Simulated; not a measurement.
A self-consistent single point of CoO (Fm-3m, 4 atoms in the cell) with the unnamed code

Method of the run: PBE (plane waves, PAW; the unnamed code).

The input file:

Input for the unnamed code:
```yaml
crystal:
  lattice:
    - [4.238700, 2.119350, 2.119350]
    - [2.119350, 4.238700, 2.119350]
    - [2.119350, 2.119350, 4.238700]
  atoms:
    - { symbol: Co, position: [0.000000, 0.000000, 0.000000], spin: 3.0 }
    - { symbol: Co, position: [0.500000, 0.500000, 0.500000], spin: -3.0 }
    - { symbol: O, position: [0.250000, 0.250000, 0.250000] }
    - { symbol: O, position: [0.750000, 0.750000, 0.750000] }
basis:
  ecutwfc: 420.0 eV
kpoints:
  mp_grid:
    grid: [10, 10, 10]
hamiltonian:
  xc: pbe
  pseudopotentials:
    kind: paw
magnetization:
  spin_polarized: true
scf:
  occupations:
    method: fermi_dirac
    width: 0.05 eV
output:
  forces: true
  eigenvalues: true
  stress: true
```

Output (repeated stretches shortened):

```
WARN dft: RAYON_NUM_THREADS=1 ignored (pool sized by the plan → 1); use --threads N
basis.fft_grid_basis auto: the FFT boxes are laid along the combinations [[1, 0, -1], [0, 1, -1], [0, 0, 1]] of the cell's own vectors, 2.997, 2.997 and 5.191 …
Pseudopotentials: kind: paw
Pseudopotential: Co, paw, valence charge 17
Pseudopotential: O, paw, valence charge 6
Crystal: 4 atoms, lattice volume = 38.077 Å³
Basis set: ecut = 420 eV, 707 PW (Γ), FFT grids on a1−a3, a2−a3, a3, exchange–correlation on 48×48×72 points (8 copies of the dense FFT grid, shifted against one another)
Bands: 32, of which v1, the nominal top of the filled ones, is band 23 counted from 1 (22 counted from 0)
Symmetry: 12 space group operations
Space group: R-3m (ITA 166), of the structure as read, at distance tolerance 3.4e-5 Å
Magnetic group: BNS 166.102 (UNI 1332), of the structure as read, at distance tolerance 3.4e-5 Å
k-points: 116 of 1000
Initial density: superposition of atomic densities (chi_scale 0.1, normalization cell, long waves kept (reshape's long-wave potential 0.00 eV rms))
Starting moments: Σ|m| = 6 μB on 2 of 4 sites
Starting magnetic order: antiferromagnet; a translation exchanges its spin sublattices: spin-degenerate at every k-point
Initial wavefunctions: pseudopotential atomic-orbital guess
Eigensolver: davidson
Functional: x = pbe(κ = 0.804, μ = 0.2195149727645171), c = pbe(β = 0.06672455060314922)
spin-down is spin-up translated by (0.5, 0.5, 0.5) …
SCF iter   1: F=—  HF=-11383.119273 eV  |F-HF|=—  |Δ(HF+E_count)|=         —  Δρ=1.06e-1 (↑1.06e-1 ↓1.06e-1)  dr2=9.98e0  dr2_m=7.22e-1  M=0.000 μB ∫|m|=4.645 μB  β_m=0.30  ethr=3.10e-3  ⟨swp⟩=5.4  Hψ=13628  notcnv=0  defer=48
Mixer restart at iter 1: flushing history
all-band conjugate gradients solve this SCF's bands
preconditioner: auto → Kerker (q_TF=auto, 2.816 Å⁻¹)
spin=Collinear: Kerker preconditioning applied to the charge; magnetization (m = ρ↑ − ρ↓) channel mixes plain (no charge-response kernel on spin).
SCF iter   2: F=—  HF=-11383.857387 eV  |F-HF|=—  |Δ(HF+E_count)|=   7.38e-1  Δρ=4.11e-2 (↑4.11e-2 ↓4.11e-2)  dr2=1.42e0  dr2_m=1.60e-1  M=0.000 μB ∫|m|=4.980 μB  β_m=0.37  ethr=3.10e-3  ⟨swp⟩=3.0  Hψ=9213  notcnv=0  defer=229
SCF iter   3: F=—  HF=-11384.372268 eV  |F-HF|=—  |Δ(HF+E_count)|=   5.15e-1  Δρ=2.11e-2 (↑2.11e-2 ↓2.11e-2)  dr2=3.14e-1  dr2_m=4.16e-2  M=0.000 μB ∫|m|=5.049 μB  β_m=0.61  ethr=3.09e-3  ⟨swp⟩=2.0  Hψ=5321  notcnv=0  defer=233
SCF iter   4: F=—  HF=-11384.498057 eV  |F-HF|=—  |Δ(HF+E_count)|=   1.26e-1  Δρ=8.98e-3 (↑8.98e-3 ↓8.98e-3)  dr2=4.08e-2  dr2_m=4.28e-3  M=0.000 μB ∫|m|=5.114 μB  β_m=0.80  ethr=6.83e-4  ⟨swp⟩=3.1  Hψ=6414  notcnv=0  defer=237
SCF iter   5: F=—  HF=-11384.516455 eV  |F-HF|=—  |Δ(HF+E_count)|=   1.84e-2  Δρ=2.85e-3 (↑2.85e-3 ↓2.85e-3)  dr2=4.48e-3  dr2_m=5.20e-4  M=0.000 μB ∫|m|=5.125 μB  β_m=0.86  ethr=8.88e-5  ⟨swp⟩=2.0  Hψ=6195  notcnv=0  defer=344
SCF iter   6: F=—  HF=-11384.517071 eV  |F-HF|=—  |Δ(HF+E_count)|=   6.16e-4  Δρ=1.61e-3 (↑1.61e-3 ↓1.61e-3)  dr2=8.29e-4  dr2_m=2.99e-4  M=0.000 μB ∫|m|=5.117 μB  β_m=0.93  ethr=9.73e-6  ⟨swp⟩=2.0  Hψ=6926  notcnv=0  defer=344
SCF iter   7: F=—  HF=-11384.518004 eV  |F-HF|=—  |Δ(HF+E_count)|=   9.33e-4  Δρ=1.10e-3 (↑1.10e-3 ↓1.10e-3)  dr2=3.13e-4  dr2_m=1.73e-4  M=0.000 μB ∫|m|=5.117 μB  β_m=0.97  ethr=1.80e-6  ⟨swp⟩=2.0  Hψ=6730  notcnv=0  defer=344
SCF iter   8: F=—  HF=-11384.518800 eV  |F-HF|=—  |Δ(HF+E_count)|=   7.96e-4  Δρ=6.02e-4 (↑6.02e-4 ↓6.02e-4)  dr2=2.48e-4  dr2_m=1.72e-5  M=0.000 μB ∫|m|=5.118 μB  β_m=0.98  ethr=6.81e-7  ⟨swp⟩=2.0  Hψ=6478  notcnv=0  defer=344
SCF iter   9: F=—  HF=-11384.518906 eV  |F-HF|=—  |Δ(HF+E_count)|=   1.06e-4  Δρ=3.10e-4 (↑3.10e-4 ↓3.10e-4)  dr2=6.68e-5  dr2_m=1.22e-5  M=0.000 μB ∫|m|=5.116 μB  β_m=0.99  ethr=5.39e-7  ⟨swp⟩=2.0  Hψ=6167  notcnv=0  defer=344
SCF iter  10: F=—  HF=-11384.518943 eV  |F-HF|=—  |Δ(HF+E_count)|=   3.79e-5  Δρ=7.01e-5 (↑7.01e-5 ↓7.01e-5)  dr2=3.70e-6  dr2_m=4.11e-7  M=0.000 μB ∫|m|=5.115 μB  β_m=1.00  ethr=1.45e-7  ⟨swp⟩=2.0  Hψ=6442  notcnv=0  defer=344
SCF iter  11: F=—  HF=-11384.518945 eV  |F-HF|=—  |Δ(HF+E_count)|=   1.96e-6  Δρ=1.20e-5 (↑1.20e-5 ↓1.20e-5)  dr2=6.07e-8  dr2_m=2.18e-8  M=0.000 μB ∫|m|=5.115 μB  β_m=1.00  ethr=8.04e-9  ⟨swp⟩=2.0  Hψ=6457  notcnv=0  defer=344
SCF iter  12: F=-11384.518946 eV  HF=-11384.518946 eV  |F-HF|=7.75e-9  |Δ(HF+E_count)|=   9.06e-8  Δρ=5.37e-6 (↑5.37e-6 ↓5.37e-6)  dr2=1.33e-8  dr2_m=3.71e-9  M=0.000 μB ∫|m|=5.115 μB  ethr=1.32e-10  ⟨swp⟩=7.5  Hψ=17063  notcnv=0
SCF 1 converged in 12 iterations: F = -11384.518946 eV  dr2 = 1.33e-8
SCF converged after 12 iterations
Magnetization: 0.0000 μB (23.0000 up, 23.0000 down)
Absolute magnetization: 5.1160 μB (∫|ρ↑−ρ↓|, with the PAW one-centre terms)
Spin contamination: 2.4880 ħ² per cell (⟨S²⟩ above its minimum at these occupations)
Per-site moments (μB) at R_I (Å): [(2.3712565227743414, 0.874231875), (-2.3712565227743414, 0.874231875), (1.9407916420550583e-16, 0.874231875), (-1.7580455467546475e-16, 0.874231875)]
Free energy (F): -11384.518946 eV
Harris-Foulkes:  -11384.518946 eV  (|F-HF|=7.75e-9)
Internal energy: -11384.464038 eV  (E = F + TS)
E sigma→0 (E₀):  -11384.491492 eV
Entropy (-TS):   -0.054908 eV (-13.727 meV/atom)
Fermi energy:    14.182097 eV
--- Per-component energies (eV) ---
  E_band       = -596.639065
  E_kinetic    = 1236.502023
  E_local      = -6826.085810  (includes V_loc(G=0)·N_el)
  E_nonlocal   = 1028.803230
  E_hartree    = 2805.685663
  E_xc         = -457.680868
  E_vxc        = -588.214218  (∫ρ·V_xc dr)
  E_paw        = -3354.403361  (= ΣΔE_a)
  E_vpaw       = -1059.028159  (= ΣTr[D̂ρ^β])
  E_aug_tail   = 0.004997  (compensation charges beyond the density's cutoff)
  E_ewald      = -5817.289912
  E_smearing   = -0.054908  (= −TS)
  E_closure    = 0.000000  (closes the sum)
  Σ components = -11384.518946   (vs F -11384.518946, Δ=0.00e0)
--- Forces (eV/Å), atoms counted from 1 ---
  atom   1  Co    -0.00000000    -0.00000000     0.00000000
   [... zero for the other atoms too ...]
  max |Σ_I F_I| component: 1.14e-28 eV/Å
--- Stress (GPa, compression-positive) ---
       -1.368108       3.567959       3.567959
        3.567959      -1.368108       3.567959
        3.567959       3.567959      -1.368108
  P = ⅓ Tr σ = -1.3681 GPa (-13.681 kbar)
  The stress holds the Pulay correction. Without it, at fixed plane waves, as pw.x and ABINIT print it: P = -2.1141 GPa
--- Band table (eV; the first three rows and the last of 232) ---
  k-point 0 ↑: bands = ["-82.5190", "-79.5862", "-45.9645", "-45.7140", "-45.7140", "-42.9998", "-42.8960", "-42.8960", "-6.0361", "-4.7422", "6.0852", "8.5832", "8.5832", "11.1305", "11.1329", "11.1329", "11.4500", "11.6223", "11.6223", "12.2916", [...]
  k-point 1 ↑: bands = ["-82.5188", "-79.5860", "-45.9641", "-45.7169", "-45.7147", "-42.9994", "-42.8995", "-42.8969", "-5.9380", "-4.7296", "6.2570", "8.5247", "8.6133", "10.1779", "10.7359", "10.7423", "11.4824", "11.8279", "11.9110", "12.3703", [...]
  k-point 2 ↑: bands = ["-82.5182", "-79.5853", "-45.9630", "-45.7246", "-45.7167", "-42.9981", "-42.9085", "-42.8991", "-5.6703", "-4.6943", "6.7150", "8.3271", "8.6862", "8.8627", "10.0975", "10.2105", "11.4466", "12.0128", "12.0953", "12.6256", [...]
  k-point 115 ↓: bands = ["-82.5190", "-79.5863", "-45.9644", "-45.7140", "-45.7140", "-43.0000", "-42.8961", "-42.8961", "-5.4490", "-5.4358", "7.9318", "8.1897", "9.0272", "9.0272", "9.9368", "9.9368", "11.7004", "11.7004", "11.7337", "13.4235", [...]
```

The run converged in 12 iterations.

The starting cell has typed, rounded lattice constants, without a prior relaxation at this level. Its lattice was rescaled by up to half a per cent. The magnetic order is the one reached from the typed start; others were not searched systematically. The unnamed code's pressure includes its estimate of the finite-basis (Pulay) stress. Without the estimate this run gives -2.11 GPa.
